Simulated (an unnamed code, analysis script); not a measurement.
# Free-standing square Ir monolayer, spacing 3.288 Å: anisotropy, cost against accuracy, part 2 of 2

Which way do the moments of a free-standing square Ir monolayer, spacing 3.288 Å point, and how firm is the answer?

unnamed code; LDA, PAW set soft_1 (files made for PBE).

So far, largest orbital moment of the d or f shell (μB): step 4 (moments along the normal, mesh 11×11×1) 0.977; step 5 (direction in plane, along a) 1.41; step 6 (direction in plane, across a) 1.41.

## 7. Moments along the normal, mesh 16×16×1

Level of this step: unnamed-code DFT on spinors with self-consistent spin-orbit coupling, moments typed along an axis; LDA, PAW set soft_1; PAW set soft_1 (unnamed code).

The anisotropy is a small difference of large sums over k, so the mesh is changed to 16×16×1.

input.yaml

```yaml
crystal:
  lattice:
    - [3.288, 0.0, 0.0]
    - [0.0, 3.288, 0.0]
    - [0.0, 0.0, 14.0]
  atoms:
    - { symbol: Ir, position: [0.0, 0.0, 0.5], spin: 1.86, spin_axis: [0.0, 0.0, 1.0] }
kpoints:
  mp_grid: { grid: [16, 16, 1] }
hamiltonian:
  xc: lda
  pseudopotentials: { kind: paw_fr, paw: { folder: soft_1 }, xc_functional: pbe }
scf:
  occupations: { method: fermi_dirac, width: 0.1 }
  max_iter: 120
  convergence: { dr2_threshold: 1.0e-08 }
  lower_state_search: "off"
basis:
  ecutwfc: 420.0
magnetization:
  noncollinear: true
  spin_orbit: true
output:
  hubbard: { sites: [{ species: Ir, l: d }] }
```

Run with:

```
> dft run input.yaml --threads 1 --pin off --max-ram 2048MiB --backend cpu --events-out ev --progress --plain --runs-dir out
```

Numbers of over 12 decimals in the logs are rounded to 6 here.

Log:

```text
[...]
Crystal: 1 atoms, lattice volume = 151.353 Å³
Basis set: ecut = 420 eV, 2991 PW (Γ)
Bands: 26, of which v1, the nominal top of the filled ones, is band 17 counted from 1 (16 counted from 0)
Symmetry: 8 space group operations + 8 with time reversal
[...]
k-points: 45 of 256 (time reversal used)
Projection manifold: j_resolved (fully-relativistic pseudo-atomic orbitals)
[...]
k-point 1: bands = [... 13 lower, -4.3738, -3.4108, -3.3228, -3.0232, -2.9794, -2.4153, -2.3456, -0.4976, ... 5 higher]
  k-point 2: bands = [... 13 lower, -4.4107, -3.4756, -3.3944, -3.0637, -3.0171, -2.4847, -2.4307, -0.2425, ... 5 higher]
  k-point 44: bands = [... 13 lower, -3.5494, -3.4886, -2.7050, -2.4039, -1.8645, 1.0325, 1.1124, 1.3252, ... 5 higher]
--- Occupation matrices: 1 shell (Löwdin-built; ε = 2.00e-2, provisional) ---
  Ir0 d_5D: site group D4h (4/mmm)
[...]
[key lines of the parts left out:]
SCF converged after 21 iterations
Magnetization: |M| = 1.4599 μB,  M = (+0.0000, -0.0000, +1.4599) μB
Free energy (F): -11689.150278 eV
Fermi energy:    -2.953881 eV
```

Elapsed: 76 s, on 1 thread of Arm Neoverse V1, shared host; peak memory 0.64 GiB.

It ends ferromagnetic, with 1.34 μB on the largest site. The orbital moment of Ir no. 1 has a size of 0.96 μB.

## 8. Force theorem on 16×16×1

The force theorem adds spin–orbit coupling to the states of one collinear run, with charge and longitudinal magnetisation frozen, and gives all directions at once.

input.yaml, the sections that differ from step 7:

```yaml
crystal:
  lattice:
    - [3.288, 0.0, 0.0]
    - [0.0, 3.288, 0.0]
    - [0.0, 0.0, 14.0]
  atoms:
    - { symbol: Ir, position: [0.0, 0.0, 0.5], spin: 1.86 }
magnetization:
  spin_polarized: true
hamiltonian:
  xc: lda
  pseudopotentials: { kind: paw, paw: { folder: soft_1 }, xc_functional: pbe }
output:
  eigenstates:
    nscf_kmesh: { grid: [16, 16, 1] }
    top_band: c69
    magnetocrystalline_anisotropy:
      directions:
        - [0, 0, 1]
        - [1.0, 0.0, 0.0]
        - [0.0, 1.0, 0.0]
        - [0.707107, 0.0, 0.707107]
checkpoint:
  read: start
# kpoints, scf, basis: as in step 7
```

Log:

```text
[...]
Crystal: 1 atoms, lattice volume = 151.353 Å³
Basis set: ecut = 420 eV, 2991 PW (Γ)
Bands: 14, of which v1, the nominal top of the filled ones, is band 9 counted from 1 (8 counted from 0)
Symmetry: 16 space group operations
[...]
k-points: 45 of 256
[...]
SCF iter   1: F=—  HF=-11658.299980 eV  |F-HF|=—  |Δ(HF+E_count)|=         —  Δρ=4.74e-7 (↑3.93e-7 ↓4.74e-7)  dr2=8.05e-10  dr2_m=4.32e-11  M=1.994 μB ∫|m|=1.999 μB  β_m=0.30  ethr=4.13e-7  ⟨swp⟩=3.2  Hψ=10179  notcnv=0
eigensolver tolerance schedule: the retry pair's looser diagonalisation over-reported the residual by 87209.69 of it (diagonalisation noise at an unbounded share of the residual, at the tolerance the schedule requests for it); recorded, not acted on — ethr = c·dr2/N_el stays at c = 1.0e-1
[...]
SCF iter   2: F=—  HF=-11658.299982 eV  |F-HF|=—  |Δ(HF+E_count)|=   2.49e-6  Δρ=4.81e-7 (↑2.28e-7 ↓4.81e-7)  dr2=4.06e-10  dr2_m=8.49e-11  M=1.994 μB ∫|m|=1.999 μB  β_m=0.30  ethr=4.74e-12  ⟨swp⟩=6.9  Hψ=5541  notcnv=0
SCF iter   3: F=-11658.299982 eV  HF=-11658.299982 eV  |F-HF|=2.18e-11  |Δ(HF+E_count)|=  4.73e-11  Δρ=2.92e-7 (↑1.46e-7 ↓2.92e-7)  dr2=1.37e-10  dr2_m=3.62e-11  M=1.994 μB ∫|m|=1.999 μB  ethr=2.39e-12  ⟨swp⟩=1.0  Hψ=2993  notcnv=0
SCF 1 converged in 3 iterations: F = -11658.299982 eV  dr2 = 1.37e-10
[...]
NSCF: frozen V_eff on 45 k-points
Magnetocrystalline anisotropy: 0 of 45 k-points coupled
Magnetocrystalline anisotropy: 45 of 45 k-points coupled
SCF converged after 3 iterations
Magnetization: 1.9938 μB (9.4969 up, 7.5031 down)
Absolute magnetization: 1.9990 μB (∫|ρ↑−ρ↓|, with the PAW one-centre terms)
[...]
Per-site moments (μB) at R_I (Å): [(1.863623, 1.3563)]
Free energy (F): -11658.299982 eV
[...]
Internal energy: -11658.167730 eV  (E = F + TS)
E sigma→0 (E₀):  -11658.233856 eV
Entropy (-TS):   -0.132252 eV (-132.252 meV/atom)
Fermi energy:    -3.086972 eV
[...]
--- Band table (eV; the first three rows and the last of 90) ---
  k-point 0 ↑: bands = [... 5 lower, -5.5036, -4.5294, -3.8270, -3.8270, -3.4751, -0.5695, 2.5752, 3.7603, ... 1 higher]
  k-point 1 ↑: bands = [... 5 lower, -5.4709, -4.5187, -3.8827, -3.8235, -3.5041, -0.4807, 2.6269, 3.8183, ... 1 higher]
  k-point 2 ↑: bands = [... 5 lower, -5.3633, -4.4879, -4.0301, -3.8134, -3.5854, -0.2317, 2.7817, 3.9905, ... 1 higher]
  k-point 44 ↓: bands = [... 5 lower, -3.5870, -3.5870, -2.8147, -1.8458, 1.7565, 1.9880, 1.9880, 5.8642, ... 1 higher]
```

Elapsed: 50 s, on 1 thread; peak memory 0.65 GiB.

magnetocrystalline_anisotropy.tsv:

```text
# direction_x	direction_y	direction_z	energy_mev	energy_tetrahedra_mev	beyond_first_order_mev	atom_0_mev	spread_mev	spread_tetrahedra_mev	orbital_0_along_direction_mub
# format = dft-magnetocrystalline-anisotropy/3
# nscf_kmesh_grid = 16 16 1
# nscf_kmesh_shift = 0 0 0
# n_bands = 78
# occupation_method = fermi_dirac
# smearing_width_ev = 0.1
# xc_rung = lda
# a1_ang = 3.288 0 0
# a2_ang = 0 3.288 0
# a3_ang = 0 0 14
# atom = 0 Ir 0 0 0.5
# kernel_functional = own
# kernel_scale = 1.01566
# goldstone_residual = 0.0126664
# bands_end_over_fermi_ev = 34.9307
# easy_direction_run = 1
# easy_direction_tetrahedra = 1
0	0	1	0	0	3.31631	0	0	0	0.870095
1	0	0	-21.9125	-42.57	1.98111	-10.3525	7.26417	6.32496	1.2279
0	1	0	-21.9125	-42.57	1.98111	-10.3525	7.26417	6.32496	1.2279
0.707107	0	0.707107	-10.8841	-19.635	2.45839	-5.37071	3.036	3.41604	1.05234
```

## 9. Moments along the normal, mesh 22×22×1

The anisotropy is a small difference of large sums over k, so the mesh is changed to 22×22×1.

input.yaml, the sections that differ from step 8:

```yaml
crystal:
  lattice:
    - [3.288, 0.0, 0.0]
    - [0.0, 3.288, 0.0]
    - [0.0, 0.0, 14.0]
  atoms:
    - { symbol: Ir, position: [0.0, 0.0, 0.5], spin: 1.86, spin_axis: [0.0, 0.0, 1.0] }
kpoints:
  mp_grid: { grid: [22, 22, 1] }
hamiltonian:
  xc: lda
  pseudopotentials: { kind: paw_fr, paw: { folder: soft_1 }, xc_functional: pbe }
magnetization:
  noncollinear: true
  spin_orbit: true
output:
  hubbard: { sites: [{ species: Ir, l: d }] }
# scf, basis: as in step 8
# checkpoint: removed
```

Log:

```text
[...]
Crystal: 1 atoms, lattice volume = 151.353 Å³
Basis set: ecut = 420 eV, 2991 PW (Γ)
Bands: 26, of which v1, the nominal top of the filled ones, is band 17 counted from 1 (16 counted from 0)
Symmetry: 8 space group operations + 8 with time reversal
[...]
k-points: 78 of 484 (time reversal used)
Projection manifold: j_resolved (fully-relativistic pseudo-atomic orbitals)
[...]
k-point 1: bands = [... 13 lower, -4.3683, -3.3989, -3.3121, -3.0229, -2.9649, -2.3991, -2.3301, -0.5400, ... 5 higher]
  k-point 2: bands = [... 13 lower, -4.3872, -3.4375, -3.3516, -3.0224, -3.0097, -2.4454, -2.3778, -0.3990, ... 5 higher]
  k-point 77: bands = [... 13 lower, -3.5485, -3.4877, -2.7045, -2.4062, -1.8625, 1.0319, 1.1114, 1.3246, ... 5 higher]
--- Occupation matrices: 1 shell (Löwdin-built; ε = 2.00e-2, provisional) ---
  Ir0 d_5D: site group D4h (4/mmm)
[...]
[key lines of the parts left out:]
SCF converged after 20 iterations
Magnetization: |M| = 1.4628 μB,  M = (-0.0000, +0.0000, +1.4628) μB
Free energy (F): -11689.151373 eV
Fermi energy:    -2.953118 eV
```

Run time: 2 min. Hardware: 1 thread; peak memory 0.81 GiB.

It ends ferromagnetic, with 1.35 μB on the largest site. The orbital moment of Ir no. 1 has a size of 0.96 μB.

## 10. Moments along the normal, mesh 29×29×1

The anisotropy is a small difference of large sums over k, so the mesh is changed to 29×29×1.

Changes to input.yaml since step 9:

```diff
@@ -8,3 +8,3 @@
 kpoints:
-  mp_grid: { grid: [22, 22, 1] }
+  mp_grid: { grid: [29, 29, 1] }
 hamiltonian:
```

Log:

```text
[...]
Crystal: 1 atoms, lattice volume = 151.353 Å³
Basis set: ecut = 420 eV, 2991 PW (Γ)
Bands: 26, of which v1, the nominal top of the filled ones, is band 17 counted from 1 (16 counted from 0)
Symmetry: 8 space group operations + 8 with time reversal
[...]
k-points: 120 of 841 (time reversal used)
Projection manifold: j_resolved (fully-relativistic pseudo-atomic orbitals)
[...]
k-point 1: bands = [... 13 lower, -4.3657, -3.3927, -3.3058, -3.0225, -2.9591, -2.3915, -2.3236, -0.5606, ... 5 higher]
  k-point 2: bands = [... 13 lower, -4.3762, -3.4161, -3.3289, -3.0233, -2.9848, -2.4214, -2.3519, -0.4775, ... 5 higher]
  k-point 119: bands = [... 13 lower, -3.5482, -3.4879, -2.7060, -2.4219, -1.8829, 0.7434, 1.1368, 1.3151, ... 5 higher]
--- Occupation matrices: 1 shell (Löwdin-built; ε = 2.00e-2, provisional) ---
  Ir0 d_5D: site group D4h (4/mmm)
[...]
[key lines of the parts left out:]
SCF converged after 22 iterations
Magnetization: |M| = 1.4603 μB,  M = (+0.0000, -0.0000, +1.4603) μB
Free energy (F): -11689.151280 eV
Fermi energy:    -2.953342 eV
```

Run time: 3.4 min. Hardware: 1 thread; peak memory 1 GiB.

It ends ferromagnetic, with 1.34 μB on the largest site. The orbital moment of Ir no. 1 has a size of 0.96 μB.

The spin–orbit runs not shown (10) differ from those above in the direction alone.

## 11. Side runs that gave no result

| changed | outcome |
| --- | --- |
| magnetization | cut off at the time limit |
| hamiltonian.hubbard | refused or stopped by the program |

## 12. Levels side by side

Moments typed tilted by 45 degrees turned away from that direction in at least one run, so that direction is left out.

Directions (Cartesian, up to a sign that does not matter): normal = (0, 0, 1); in plane, along a = (1, 0, 0); in plane, across a = (0, 1, 0).

Energies by direction:

```tsv
method	basis	mesh	smearing (eV)	E normal (meV/cell)	E in plane, along a (meV/cell)	E in plane, across a (meV/cell)	cost of the runs that converged (core minutes)
self-consistent	PAW set soft_1	11x11x1	0.1	0	-14.14	-14.14	4.223
self-consistent	PAW set soft_1	16x16x1	0.1	0	-15.41	-15.41	8.649
force theorem	PAW set soft_1	16x16x1	0.1	0	-21.91	-21.91	0.8298
self-consistent	PAW set soft_1	22x22x1	0.1	0	-14.54	-14.54	15.16
self-consistent	PAW set soft_1	29x29x1	0.1	0	-14.67	-14.67	24.28
```

Atoms are numbered from 1 in the order of the input (the log counts from 0); those that repeat these sizes, with either sign, are left out. Spin and orbital moments of the d and f shells:

```tsv
method	basis	mesh	direction	atom	shell spin along it (μB)	orbital moment along it (μB)
self-consistent	PAW set soft_1	11x11x1	normal	Ir no. 1	1.379	0.9769
self-consistent	PAW set soft_1	11x11x1	in plane, along a	Ir no. 1	1.553	1.411
self-consistent	PAW set soft_1	11x11x1	in plane, across a	Ir no. 1	1.553	1.411
self-consistent	PAW set soft_1	16x16x1	normal	Ir no. 1	1.36	0.9591
self-consistent	PAW set soft_1	16x16x1	in plane, along a	Ir no. 1	1.542	1.411
self-consistent	PAW set soft_1	16x16x1	in plane, across a	Ir no. 1	1.542	1.411
self-consistent	PAW set soft_1	22x22x1	normal	Ir no. 1	1.365	0.9623
self-consistent	PAW set soft_1	22x22x1	in plane, along a	Ir no. 1	1.546	1.413
self-consistent	PAW set soft_1	22x22x1	in plane, across a	Ir no. 1	1.546	1.413
self-consistent	PAW set soft_1	29x29x1	normal	Ir no. 1	1.363	0.96
self-consistent	PAW set soft_1	29x29x1	in plane, along a	Ir no. 1	1.546	1.412
self-consistent	PAW set soft_1	29x29x1	in plane, across a	Ir no. 1	1.546	1.412
```

## 13. What came out

```
easy direction among those tried, spin–orbit part                    : in plane, along a and in plane, across a (alike)
hardest less easiest direction, mesh 29x29x1                         : 14.7 meV a cell of 1 atom
orbital moment of Ir no. 1 along its axis, moments in plane, along a : 1.41 μB
```

The easy direction among those tried is in plane, along a and in plane, across a, by 14.7 meV a cell against the hardest one tried, on the mesh 29x29x1. All levels agree on the spin–orbit part's easy direction. E(in plane, along a) − E(normal) runs from -21.9 to -14.1 meV over the levels, while their cost spans 0.83 to 24 core minutes. The size of the anisotropy is not settled between the levels. These are free energies at a smearing of 0.1 eV; extrapolated to zero smearing, E(normal) − E(in plane, along a) on the finest mesh is 23.6 meV in place of 14.7. Summed by tetrahedra, the force-theorem run gives -42.6 meV for E(in plane, along a) − E(normal) in place of -21.9, so the result still hangs on the treatment of the Fermi surface. The two directions in the plane give one energy. The spin moment itself changes with the direction, from 1.34 to 1.51 μB, so a frozen potential, as in the force theorem, is a poor guide. On Ir no. 1 the orbital moment's part along the typed axis, for moments in plane, along a, is parallel to the spin, 91 % of it. Magnetic dipole terms are not in these energies. Point dipoles of the size of the site spins add -0.023 meV for «in plane, along a» and -0.023 meV for «in plane, across a» against «normal», which leaves the lowest direction as it is. All of this holds for the ferromagnetic order, the only one run; whether the real compound orders so is not tested. Energies are free energies at a smearing of 0.1 eV, and with partly filled levels differences shift, at times strongly, as the smearing goes to zero. The cell was taken as built, with atoms unrelaxed. In doubt: the program's search for lower states was switched off, so a lower magnetic state than those reached may exist.

[Logs and program files are shortened in this print: banners, set-up blocks, solver, clock and traceback lines can be left out without a mark of their own.]

[Logs are printed without paths, hosts, clocks, repeated set-up lines and the standing remarks that a program may print on its own settings, such as how far it seeks lower states.]

[Hosts, paths, dates, database ids (printed as entryN), source tags and the programs' standing remarks are cut or masked in the printed files.]
